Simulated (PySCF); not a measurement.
hydroxy(silylmethyl)silane (CH₈OSi₂), SMILES O[SiH2]C[SiH3].

The structure is a stationary point at r2SCAN-D4/def2-SVP. One conformer was computed; it need not be the lowest.

Two levels are set side by side: PBE/def2-TZVP (PySCF) and ωB97X/def2-TZVP (PySCF). Same geometry, gas phase. Differences are taken from unrounded values.

| quantity | ωB97X |
|---|---|
| orbital gap (eV) | 12.90 |
| highest occupied level (eV) | -10.79 |
| lowest empty level (eV) | 2.11 |
| dipole moment (D) | 1.82 |
| mean polarisability (bohr³) | 67.4 |

Question: What does PBE give, and how far is it from ωB97X? (The exact figures need the calculation; the answer reports its results.)

Answer: 
| quantity | PBE | PBE minus ωB97X |
|---|---|---|
| orbital gap (eV) | 6.23 | -6.67 |
| highest occupied level (eV) | -6.98 | 3.80 |
| lowest empty level (eV) | -0.76 | -2.86 |
| dipole moment (D) | 1.79 | -0.03 |
| mean polarisability (bohr³) | 71.1 | 3.7 |

Without exact exchange PBE keeps part of each electron's self-repulsion, which lifts occupied levels and narrows the gap. PBE's more diffuse valence density responds more strongly to a field. Differences between two approximate levels are no errors against the true value.

Rough cost on one machine, each run with all the roots and properties that it gave: ωB97X against PBE within a factor of 2.
